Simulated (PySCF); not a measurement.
Gas-phase reaction: InF3 + 3 HF = InH3 + 3 F2

Energies from PySCF, thermal terms from the rigid-rotor harmonic-oscillator model, ideal gas at 1 bar. † marks an energy on the PBE0/def2-TZVP geometry and frequencies; other levels use their own. MP2 and CCSD(T) freeze the core. All species are closed-shell singlets. B3LYP is the form with VWN-RPA correlation. In: scalar-relativistic def2 core potential, no spin-orbit coupling. InH3: computed as isolated molecules; such fragments, hydroxides, amides, oligomers or adducts are transient or little studied in the gas. MP2 isn't extrapolated to the basis-set limit; its ΔH°(298 K) is 1773.0 kJ in def2-SVP and 1834.1 kJ in def2-TZVPP. CCSD(T) isn't extrapolated to the basis-set limit; its ΔH°(298 K) is 1658.4 kJ in def2-SVP and 1725.4 kJ in def2-TZVPP. The harmonic model lacks anharmonicity and excited electronic states, which grow with temperature; levels with a mode under 35 cm⁻¹ are left out.

```tsv
level	ΔE electronic, kJ	ΔH°(298 K), kJ	ΔS°(298 K), J/K	ΔG°(1200 K), kJ
B3LYP/def2-TZVP†	1710	1681	4	1683
BLYP/def2-TZVP†	1648	1618	4	1620
CCSD(T)/def2-TZVPP†	1755	1725	4	1728
M06-2X/def2-TZVP†	1813	1783	4	1785
MP2/def2-SVP†	1803	1773	4	1775
PBE/def2-SVP	1551	1521	3	1524
PBE/def2-TZVP†	1652	1622	4	1624
PBE0/def2-TZVP	1721	1691	4	1693
ωB97M-V/def2-TZVP†	1726	1697	4	1699
ωB97X-V/def2-TZVP†	1720	1690	4	1692
```
ΔH° is lowest at PBE/def2-SVP and highest at M06-2X/def2-TZVP†. No reference value is set beside these.
